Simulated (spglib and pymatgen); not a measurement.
**TaSi$_{2}$ in P6₄22**

Space group P6₄22 (No. 181); a = b = 4.784 Å, c = 6.553 Å, α = β = 90.00°, γ = 120.00°

```tsv
atom	site	symmetry	x	y	z
Ta	3c	222	0.5000	0.0000	0.0000
Si	6i	..2	0.1584	0.3168	0.0000
```

In the conventional cell, repeated periodically, the Ta atom at (0.5000, 0.0000, 0.0000) of the first cell is removed; no atom relaxes.

Task: Which space group has the crystal after this change?

Result: Orthorhombic, point group 222 (order 4, from 12), Pearson symbol oS16. Sites in one of the equivalent settings:

Space group C222 (No. 21); a = 4.7838 Å, b = 8.2858 Å, c = 6.5528 Å, α = β = γ = 90.00°

| atom | site | symmetry | x | y | z |
|---|---|---|---|---|---|
| Ta | 4k | ..2 | 0.2500 | 0.2500 | 0.6667 |
| Si | 4g | .2. | 0.0000 | 0.1584 | 0.0000 |
| Si | 8l | 1 | 0.2376 | 0.0792 | 0.3333 |

Structure: Materials Project mp-11192, relaxed with DFT. Worked out with spglib and pymatgen to 0.01 Å.
